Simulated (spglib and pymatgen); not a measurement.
# Cs2CrCl4 in I4/mmm

Space group I4/mmm (No. 139); a = 5.1078 Å, b = 5.1078 Å, c = 16.8204 Å, α = 90.00°, β = 90.00°, γ = 90.00°

```csv
atom,site,symmetry,x,y,z
Cs,4e,4mm,0.0000,0.0000,0.3574
Cr,2a,4/mmm,0.0000,0.0000,0.0000
Cl,4c,mmm.,0.0000,0.5000,0.0000
Cl,4e,4mm,0.0000,0.0000,0.1457
```

Task: Generate every atomic position in the conventional cell.

Result: 14 atoms, in fractional coordinates:

| atom | x | y | z |
|---|---|---|---|
| Cs | 0.0000 | 0.0000 | 0.3574 |
| Cs | 0.0000 | 0.0000 | 0.6426 |
| Cs | 0.5000 | 0.5000 | 0.1426 |
| Cs | 0.5000 | 0.5000 | 0.8574 |
| Cr | 0.0000 | 0.0000 | 0.0000 |
| Cr | 0.5000 | 0.5000 | 0.5000 |
| Cl | 0.0000 | 0.5000 | 0.0000 |
| Cl | 0.0000 | 0.5000 | 0.5000 |
| Cl | 0.5000 | 0.0000 | 0.0000 |
| Cl | 0.5000 | 0.0000 | 0.5000 |
| Cl | 0.0000 | 0.0000 | 0.1457 |
| Cl | 0.0000 | 0.0000 | 0.8543 |
| Cl | 0.5000 | 0.5000 | 0.3543 |
| Cl | 0.5000 | 0.5000 | 0.6457 |

Structure: Materials Project mp-28497, relaxed with DFT. By spglib and pymatgen, symprec 0.01 Å.
